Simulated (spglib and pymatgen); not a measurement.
Cs$_{2}$RbGdCl$_{6}$: cubic, a = 11.6257 Å, b = 11.6257 Å, c = 11.6257 Å, α = 90.00°, β = 90.00°, γ = 90.00°.

Question: Give the spacings of the planes (-1 2 0) and (313) and the angle between them.

Answer: d(-1 2 0) = 5.199 Å, d(313) = 2.667 Å, angle between normals 95.9°; both lie in the zone [6 3 -7].

Question: Give the spacings of the planes (0 1 -1) and (3 -2 3) and the angle between them.

Answer: d(0 1 -1) = 8.221 Å, d(3 -2 3) = 2.479 Å, angle between normals 138.9°; both lie in the zone [1 -3 -3].

Question: Compute d for (322) and (-1 -1 3) and their interplanar angle.

Answer: d(322) = 2.820 Å, d(-1 -1 3) = 3.505 Å, angle between normals 85.8°; both lie in the zone [8 -11 -1].

The structure is the DFT-relaxed one (GGA, GGA+U or r2SCAN) of Materials Project entry mp-1112516. Analysis: spglib and pymatgen, 0.01 Å.
